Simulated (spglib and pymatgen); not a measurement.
# GdLuAl4: one structure

An unreduced description of a crystal follows.

```xyz
6
Lattice="6.5677 -3.8450 1.8355 -5.1229 -4.1142 -6.9829 4.8983 1.4236 2.1503" Properties=species:S:1:pos:R:3 pbc="T T T"
Al    -0.5249    -5.2541    -4.6713
Al     4.4858    -2.4847    -0.1039
Al     1.9251    -4.5420    -3.5958
Al    -1.2470    -1.2749    -2.0968
Gd     7.0051    -3.2543     1.7922
Lu     1.9670    -1.7159    -2.0007
```

**Question.** Reduce this cell to its standard setting and name the space group.

**Answer.** Cubic, point group -43m, Pearson symbol cF24; the primitive cell holds 6 atoms. Sites, in one of the equivalent choices of origin:

Space group F-43m (No. 216); a = 7.829 Å, b = 7.829 Å, c = 7.829 Å, α = 90.00°, β = 90.00°, γ = 90.00°

```tsv
atom	site	symmetry	x	y	z
Gd	4d	-43m	0.7500	0.7500	0.7500
Lu	4a	-43m	0.0000	0.0000	0.0000
Al	16e	.3m	0.3750	0.3750	0.3750
```

Coordinates from mp-1224606 of the Materials Project (computed, not measured). By spglib and pymatgen, symprec 0.01 Å.
